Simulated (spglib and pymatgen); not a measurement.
An unreduced description of a crystal follows.

```yaml
crystal:
  lattice:
    - [5.09797, -1.62095, 0.94571]
    - [-2.30633, -10.93041, 4.67963]
    - [-2.09679, -12.91336, 0.15124]
  atoms:
    - { symbol: F, position: [0.71359, 0.17046, 0.88797] }
    - { symbol: F, position: [0.45667, 0.60880, 0.67645] }
    - { symbol: F, position: [0.54048, 0.06627, 0.81514] }
    - { symbol: F, position: [0.45667, 0.39728, 0.38797] }
    - { symbol: F, position: [0.54048, 0.13213, 0.24928] }
    - { symbol: F, position: [0.71359, 0.38198, 0.17645] }
    - { symbol: F, position: [0.62978, 0.71299, 0.74928] }
    - { symbol: F, position: [0.62978, 0.64713, 0.31514] }
    - { symbol: O, position: [0.98420, 0.24777, 0.63653] }
    - { symbol: O, position: [0.92097, 0.56930, 0.19737] }
    - { symbol: O, position: [0.24929, 0.37964, 0.69737] }
    - { symbol: O, position: [0.24929, 0.20996, 0.36705] }
    - { symbol: O, position: [0.98420, 0.95641, 0.42789] }
    - { symbol: O, position: [0.18606, 0.53149, 0.92789] }
    - { symbol: O, position: [0.83247, 0.80514, 0.38212] }
    - { symbol: O, position: [0.92097, 0.39962, 0.86705] }
    - { symbol: O, position: [0.33779, 0.77430, 0.88212] }
    - { symbol: O, position: [0.18606, 0.82285, 0.13653] }
    - { symbol: O, position: [0.33779, 0.97412, 0.18230] }
    - { symbol: O, position: [0.83247, 0.00496, 0.68230] }
    - { symbol: Os, position: [0.38828, 0.04004, 0.99690] }
    - { symbol: Os, position: [0.38828, 0.46942, 0.06752] }
    - { symbol: Os, position: [0.78198, 0.30984, 0.49690] }
    - { symbol: Os, position: [0.78198, 0.73922, 0.56752] }
```

What is the symmetry of this crystal? Give space group, standard cell and sites.

Monoclinic, point group 2/m, Pearson symbol mP24; the primitive cell holds 24 atoms. Sites, in one of the equivalent choices of origin:

Space group P2₁/c (No. 14); a = 5.432 Å, b = 4.948 Å, c = 12.112 Å, α = γ = 90.00°, β = 99.08°

| atom | site | symmetry | x | y | z |
|---|---|---|---|---|---|
| Os | 4e | 1 | 0.1968 | 0.2147 | 0.3651 |
| O | 4e | 1 | 0.6642 | 0.4152 | 0.0948 |
| O | 4e | 1 | 0.2473 | 0.4001 | 0.4846 |
| O | 4e | 1 | 0.3991 | 0.3543 | 0.2875 |
| F | 4e | 1 | 0.1285 | 0.6058 | 0.1134 |
| F | 4e | 1 | 0.0446 | 0.0329 | 0.2096 |

Coordinates from mp-28845 of the Materials Project (computed, not measured). Analysis: spglib and pymatgen, 0.01 Å.
